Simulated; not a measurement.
A run for the program: R-wB97X-V/def2-TZVPP on C5H5Cl (SMILES C#C/C(Cl)=C\C).

Input for the program:
```yaml
crystal:
  periodic: [false, false, false]
  atoms:
    - {symbol: C, position_ang: [2.38254312, -0.82183903, -0.04038517]}
    - {symbol: C, position_ang: [1.50209895, -0.00441935, -0.08150417]}
    - {symbol: C, position_ang: [0.47901738, 0.97056950, -0.13202824]}
    - {symbol: Cl, position_ang: [1.05667358, 2.62007475, -0.34334133]}
    - {symbol: C, position_ang: [-0.83046654, 0.72978427, -0.03432687]}
    - {symbol: C, position_ang: [-1.43291054, -0.62197525, 0.14602650]}
    - {symbol: H, position_ang: [3.16176779, -1.54283208, -0.00432573]}
    - {symbol: H, position_ang: [-1.50362386, 1.57675901, -0.08994459]}
    - {symbol: H, position_ang: [-2.11856006, -0.84701494, -0.67590373]}
    - {symbol: H, position_ang: [-0.67455702, -1.40154289, 0.18879419]}
    - {symbol: H, position_ang: [-2.02198278, -0.65756403, 1.06693913]}
basis:
  gaussian:
    orbitals: def2-TZVPP
hamiltonian:
  xc: {name: wB97X-V}
scf: {lower_state_search: off}
```

**Question.** What total energy does the run end on?

**Answer.** -653.6080 hartree.

**Question.** How many basis functions does it have, and what does it roughly cost on one machine?

**Answer.** 267 functions; around 14 core-seconds (rough).
